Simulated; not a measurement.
# How fast states decay through VCuO3, part 3 of 3

How good a tunnel barrier is VCuO3, and along which direction does it leak most?

PBE DFT, plane waves, PAW files (the session's first sound run).

So far, decay constant at the filling level, zone centre (Å⁻¹): step 3 (complex bands, plane (001), k-mesh 7×5×5, PBE) 0.293; step 5 (plane (100), k-mesh 5×5×7, PBE) 0.304; step 7 (r2SCAN, cutoff 500 eV) 0.301.

**8. A repeat with changed settings: output.transmission.temperature = 150.0**

This step: PBE DFT, plane waves, PAW files; complex bands by layer matching along the plane's normal; changed: output.transmission.temperature = 150.0.

This run repeats an earlier one, its twin (the complex run, plane (001)), with one setting changed (output.transmission.temperature; files written aside). It is meant to test how the leads' temperature enters. Where the input is shown as a difference, that is against the step before, not the twin.

input.yaml reads:

```yaml
crystal:
  lattice:
    - [3.222381, 0.0, 0.0]
    - [0.078402, 5.009641, 0.0]
    - [-1.462863, -1.970802, 4.958362]
  atoms:
    - { symbol: V, position: [0.744608, 0.34456, 0.136666] }
    - { symbol: Cu, position: [0.37682, 0.95694, 0.441526] }
    - { symbol: O, position: [0.799573, 0.063122, 0.246103] }
    - { symbol: O, position: [0.593905, 0.211727, 0.797828] }
    - { symbol: O, position: [0.293694, 0.537951, 0.255777] }
kpoints:
  mp_grid: { grid: [7, 5, 5] }
scf:
  occupations: { method: fixed }
hamiltonian:
  xc: pbe
output:
  eigenvalues: true
  transmission:
    leads: [[0, 0]]
    kpoints: [[0.0, 0.0], [-0.4557, 0.0026], [-0.3125, 0.4792]]
    e_range: [-1.0, 1.77]
    de: 0.07
    temperature: 150.0
```

Command:

```console
$ dft run input.yaml --threads 2 --pin off --max-ram 4096MiB --backend cpu --events-out ev --progress --plain --runs-dir out
```

Numbers of over 12 decimals in the logs are rounded to 6 here.

Log:

```text
[...]
Crystal: 5 atoms, lattice volume = 80.043 Å³
Basis set: ecut = 420 eV, 1573 PW (Γ)
Bands: 30, of which v1, the nominal top of the filled ones, is band 25 counted from 1 (24 counted from 0)
Symmetry: 1 space group operations
[...]
k-points: 88 of 175 (time reversal used)
[...]
SCF iter   1: F=—  HF=-11241.091773 eV  |F-HF|=—  |Δ(HF+E_count)|=         —  Δρ=5.17e-3  dr2=1.79e-2  ethr=1.77e-3  ⟨swp⟩=4.0  Hψ=9295  notcnv=0  defer=176
[...]
SCF iter  13: F=-11241.090699 eV  HF=-11241.090699 eV  |F-HF|=1.14e-9  |Δ(HF+E_count)|=   4.53e-8  Δρ=2.04e-6  dr2=4.03e-9  ethr=2.00e-10  ⟨swp⟩=1.1  Hψ=6784  notcnv=0
SCF 1 converged in 13 iterations: F = -11241.090699 eV  dr2 = 4.03e-9
[...]
transmission: 7 of 21 steps passed
transmission: 14 of 21 steps passed
transmission: 21 of 21 steps passed
SCF converged after 13 iterations
Free energy (F): -11241.090699 eV
[...]
Internal energy: -11241.090699 eV  (E = F + TS)
E sigma→0 (E₀):  -11241.090699 eV
Fermi energy:    4.982176 eV
[...]
--- Band table (eV; the first three rows and the last of 88) ---
  k-point 0: bands = [... 21 lower, 4.0929, 4.3191, 4.3702, 4.7748, 6.5181, 6.7338, 7.8909, 8.5040, ... 1 higher]
  k-point 1: bands = [... 21 lower, 4.0651, 4.3945, 4.4855, 4.6519, 6.6327, 6.8210, 7.8264, 8.5519, ... 1 higher]
  k-point 2: bands = [... 21 lower, 3.9946, 4.4233, 4.4929, 4.8024, 6.7817, 6.9204, 7.6508, 8.5210, ... 1 higher]
  k-point 87: bands = [... 21 lower, 4.0932, 4.3359, 4.4881, 4.7247, 5.9050, 6.5778, 7.0064, 8.0656, ... 1 higher]
--- Transmission ---
  basis      : 143 plane waves across, 7 finite elements along
  points     : 3, as listed
[...]
crystal 0  : O3V1Cu1, at the sites [0, 0], period 4.9584 Å: whole cells are its period
[...]
channels       : 0.000000e0 a spin
[...]
slowest decay  : 0.2930 /Å at (0.0000, 0.0000)
```

The job ended after 25 s (2 threads of Intel Xeon 6975P-C (Granite Rapids), shared host; peak memory 0.51 GiB; 48 s of CPU time).

Numbers from this step:

```yaml
free_energy: -11241.0907 eV
fermi_energy: 4.982 eV
gap_on_the_k_mesh: 0.8283 eV
level_to_which_the_leads_are_filled: 0.4141 eV from the Fermi level
decay_constant_at_the_filling_level_zone_centre: 0.2930 Å⁻¹
decay_constant_at_the_filling_level_slowest_listed_point: 0.293 Å⁻¹
```

K parallel (0, 0); values up to 1.5 1/Å, a degenerate pair printed once or twice; energies at which all values exceed this have no row. The Im kz of the slowest decaying states by energy, zero at the highest filled level on the SCF mesh:

| energy (eV) | decay 1 (Å⁻¹) | decay 2 (Å⁻¹) | decay 3 (Å⁻¹) | decay 4 (Å⁻¹) |
| --- | --- | --- | --- | --- |
| -1.00 | 0.367 | 0.449 | 0.769 | 0.948 |
| -0.86 | 0.269 | 0.459 | 0.759 | 0.781 |
| -0.72 | 0.144 | 0.352 | 0.429 | 0.728 |
| -0.58 | 0.183 | 0.761 | 0.986 | 1.03 |
| -0.44 | 0.541 | 0.774 | 0.999 | 1.01 |
| -0.30 | 0.874 | 0.882 | 1.00 | 1.20 |
| -0.16 | 0.137 | 0.749 | 0.987 | 1.15 |
| -0.02 | 0.151 | 0.249 | 0.702 | 1.04 |
| 0.12 | 0.221 | 0.306 | 0.675 | 1.06 |
| 0.26 | 0.264 | 0.341 | 0.655 | 1.08 |
| 0.40 | 0.293 | 0.363 | 0.636 | 1.09 |
| 0.47 | 0.304 | 0.370 | 0.627 | 1.10 |
| 0.61 | 0.321 | 0.379 | 0.610 | 1.11 |
| 0.75 | 0.332 | 0.379 | 0.591 | 1.11 |
| 0.89 | 0.338 | 0.372 | 0.571 | 1.12 |
| 1.03 | 0.340 | 0.354 | 0.548 | 1.12 |
| 1.17 | 0.325 | 0.337 | 0.523 | 1.12 |
| 1.31 | 0.276 | 0.329 | 0.453 | 0.534 |
| 1.45 | 0.186 | 0.316 | 0.382 | 0.530 |
| 1.59 | 0.292 | 0.294 | 0.521 | 1.12 |
| 1.73 | 0.114 | 0.255 | 0.507 | 1.12 |

K parallel (-0.4557, 0.0026); values up to 1.5 1/Å, a degenerate pair printed once or twice; energies at which all values exceed this have no row. Table of Im kz of the slowest decaying states by energy, zero at the highest filled level on the SCF mesh:

| energy (eV) | decay 1 (Å⁻¹) | decay 2 (Å⁻¹) | decay 3 (Å⁻¹) | decay 4 (Å⁻¹) |
| --- | --- | --- | --- | --- |
| -1.00 | 0.316 | 0.437 | 0.616 | 0.924 |
| -0.86 | 0.203 | 0.208 | 0.750 | 1.03 |
| -0.72 | 0.126 | 0.264 | 0.637 | 1.05 |
| -0.58 | 0.182 | 0.207 | 0.314 | 0.553 |
| -0.44 | 0.262 | 0.548 | 0.981 | 1.09 |
| -0.30 | 0.0774 | 0.248 | 0.388 | 0.570 |
| -0.16 | 0.379 | 0.419 | 0.501 | 0.601 |
| -0.02 | 0.479 | 0.532 | 0.599 | 0.619 |
| 0.12 | 0.526 | 0.543 | 0.710 | 0.717 |
| 0.26 | 0.478 | 0.593 | 0.812 | 0.819 |
| 0.40 | 0.425 | 0.639 | 0.697 | 0.856 |
| 0.47 | 0.395 | 0.635 | 0.667 | 0.886 |
| 0.61 | 0.319 | 0.606 | 0.637 | 0.957 |
| 0.75 | 0.190 | 0.536 | 0.641 | 0.983 |
| 0.89 | 0.408 | 0.673 | 0.994 | 1.02 |
| 1.03 | 0.211 | 0.225 | 0.696 | 1.00 |
| 1.17 | 0.231 | 0.260 | 0.715 | 0.983 |
| 1.31 | 0.145 | 0.225 | 0.730 | 0.964 |
| 1.45 | 0.111 | 0.741 | 0.946 | 0.979 |
| 1.59 | 0.148 | 0.246 | 0.748 | 0.931 |
| 1.73 | 0.214 | 0.284 | 0.749 | 0.916 |

K parallel (-0.3125, 0.4792); values up to 1.5 1/Å, a degenerate pair printed once or twice; energies at which all values exceed this have no row. Table of Im kz of the slowest decaying states by energy, zero at the highest filled level on the SCF mesh:

| energy (eV) | decay 1 (Å⁻¹) | decay 2 (Å⁻¹) | decay 3 (Å⁻¹) | decay 4 (Å⁻¹) |
| --- | --- | --- | --- | --- |
| -1.00 | 0.0619 | 0.389 | 0.445 | 0.876 |
| -0.86 | 0.168 | 0.413 | 0.911 | 0.964 |
| -0.79 | 0.219 | 0.232 | 0.377 | 0.889 |
| -0.65 | 0.312 | 0.346 | 0.835 | 1.04 |
| -0.58 | 0.307 | 0.329 | 0.801 | 1.06 |
| -0.44 | 0.437 | 0.705 | 1.07 | 1.08 |
| -0.37 | 0.185 | 0.564 | 0.704 | 1.07 |
| -0.23 | 0.139 | 0.640 | 0.759 | 1.06 |
| -0.16 | 0.128 | 0.660 | 0.781 | 1.06 |
| -0.02 | 0.161 | 0.687 | 0.813 | 1.05 |
| 0.12 | 0.205 | 0.239 | 0.707 | 0.831 |
| 0.19 | 0.258 | 0.285 | 0.715 | 0.836 |
| 0.33 | 0.321 | 0.342 | 0.731 | 0.839 |
| 0.40 | 0.341 | 0.361 | 0.740 | 0.838 |
| 0.54 | 0.366 | 0.387 | 0.756 | 0.831 |
| 0.61 | 0.373 | 0.395 | 0.761 | 0.825 |
| 0.75 | 0.373 | 0.403 | 0.749 | 0.811 |
| 0.89 | 0.352 | 0.397 | 0.688 | 0.819 |
| 0.96 | 0.326 | 0.388 | 0.609 | 0.860 |
| 1.10 | 0.347 | 0.423 | 0.893 | 0.913 |
| 1.17 | 0.212 | 0.367 | 0.368 | 0.894 |
| 1.31 | 0.363 | 0.386 | 0.412 | 0.896 |
| 1.38 | 0.372 | 0.378 | 0.425 | 0.896 |
| 1.52 | 0.337 | 0.350 | 0.438 | 0.896 |
| 1.59 | 0.296 | 0.317 | 0.441 | 0.896 |
| 1.73 | 0.187 | 0.439 | 0.895 | 0.970 |

The temperature enters the conductance and not T(E) itself. No conductance was computed here for it to change.

**9. The same cell, other settings**

This step: PBE DFT, plane waves, PAW files; complex bands by layer matching along the plane's normal; changed: scf.occupations = null, scf.max_iter = 100.

This run repeats an earlier one, its twin (the complex run, plane (001)), with two settings changed (scf.occupations.method, scf.max_iter; files written aside). The setting was drawn as a possible misstep, on purpose. Where the input is shown as a difference, that is against the step before, not the twin.

input.yaml, as its differences from that of step 8:

```diff
@@ -14,3 +14,3 @@
 scf:
-  occupations: { method: fixed }
+  max_iter: 100
 hamiltonian:
@@ -24,2 +24 @@
     de: 0.07
-    temperature: 150.0
```

Log:

```text
Error: YAML parse error: `scf.occupations.method` is required: fixed only where the cell keeps a band gap throughout the run, explicit beside scf.occupations.values (under evaluate: without them), else a smearing such as fermi_dirac (scf.occupations.width is optional; its entry in the input reference gives the default)
```

Wall time 0.02 s (2 threads); peak memory 0.05 GiB.

The run ended with an error.

The program's message: “Error: YAML parse error: `scf.occupations.method` is required: fixed only where the cell keeps a band gap throughout the run, explicit beside scf.occupations.values (under evaluate: without them), els …”

The change that led to it: scf.occupations = null.

**10. What came out**

```
band gap                                         : 0.772 eV
least decay constant at mid-gap, normal to (001) : 0.293 Å⁻¹
least decay constant at mid-gap, normal to (100) : 0.238 Å⁻¹
least decay constant on a mesh, normal to (001)  : 0.291 Å⁻¹
least decay constant, r2SCAN                     : 0.301 Å⁻¹
```

In words: With PBE, the slowest decay at the wavevectors tried is κ = 0.238 Å⁻¹, normal to (100). Through such a film the transmission near mid-gap falls as exp(−2κd), a factor of ten every 4.8 Å. The decay depends on direction: 1.2 times faster normal to (001). A free electron under a barrier of half the gap would need a mass of 0.56 mₑ to decay at this rate. The slowest decay isn't at the zone centre. With r2SCAN the gap goes from 0.772 to 0.806 eV and the decay constant, over the first 2 listed wavevectors, from 0.293 to 0.301 Å⁻¹. These runs allow no spin polarisation; should a d or f shell be partly filled, a magnetic state could lie lower and have another gap. A semilocal functional narrows gaps, so real decay constants are likely larger.

[Logs are printed without paths, hosts, clocks, repeated set-up lines and the standing remarks that a program may print on its own settings, such as how far it seeks lower states.]

[Hosts, paths, dates, database ids (printed as entryN), source tags and the programs' standing remarks are cut or masked in the printed files.]
